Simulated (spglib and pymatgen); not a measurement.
Simulated powder pattern, Cu Kα1, λ = 1.54056 Å (kinematic, ideal powder, no thermal factors, no anomalous dispersion; the 14 strongest lines at most, above 1 %, up to 2θ = 90°):

| 2θ (°) | I/Imax (%) |
|---|---|
| 22.76 | 59 |
| 25.49 | 62 |
| 25.58 | 50 |
| 25.74 | 100 |
| 32.64 | 87 |
| 34.43 | 25 |
| 34.69 | 18 |
| 40.10 | 61 |
| 40.22 | 58 |
| 41.61 | 22 |
| 41.79 | 22 |
| 41.83 | 44 |
| 46.60 | 30 |
| 47.08 | 21 |

Task: Pick the candidate that matches the pattern.
A) Er5S7, C2/m (No. 12), a = 12.6661 Å, b = 3.7532 Å, c = 11.4865 Å, α = γ = 90.00°, β = 104.56°
B) ErS2, P2₁/c (No. 14), a = 7.8091 Å, b = 3.8577 Å, c = 7.7903 Å, α = γ = 90.00°, β = 90.24°
C) BeS, F-43m (No. 216), a = b = c = 4.8703 Å, α = β = γ = 90.00°
D) HgS, F-43m (No. 216), a = b = c = 5.9393 Å, α = β = γ = 90.00°

Result: B, ErS2, P2₁/c (No. 14), a = 7.8091 Å, b = 3.8577 Å, c = 7.7903 Å, α = γ = 90.00°, β = 90.24°

Other candidates: BeS, DFT-relaxed, Materials Project mp-422; HgS, DFT-relaxed, Materials Project mp-1123; Er5S7, DFT-relaxed, Materials Project mp-1095508.

Coordinates from mp-1101873 of the Materials Project (computed, not measured). By spglib and pymatgen, symprec 0.01 Å.
